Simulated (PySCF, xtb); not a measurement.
Si(H)2(I)2 anion (H₂I₂Si), SMILES I[SiH2]I (connectivity only; charge and spin as stated), charge -1, multiplicity 2.

Coordinates come from a PBE0-D3(BJ)/def2-SVPD optimisation. The spin state was assumed, not searched. The isomer is the one that the SMILES or the coordinates give; other isomers of the formula were not compared. The def2 effective core potentials stand for the cores of I; spin–orbit coupling is left out.

Level of theory: C-PCM-M06-2X/def2-SVPD run with PySCF.

The values are the electrostatic part of the solvation free energy, E(continuum) − E(gas) at the gas-phase geometry, in a cavity of scaled van der Waals radii (PySCF's table); cavitation and dispersion terms are not included.

| solvent | ε | ΔG(elec) (kcal/mol) |
|---|---|---|
| water | 78.36 | -43.2 |
| toluene | 2.37 | -25.2 |
| 2-propanol | 19.26 | -41.5 |

For comparison, GFN2-xTB/ALPB(water) (xtb, at the GFN2-xTB geometry, all terms of that model) gives -44.8 kcal/mol.
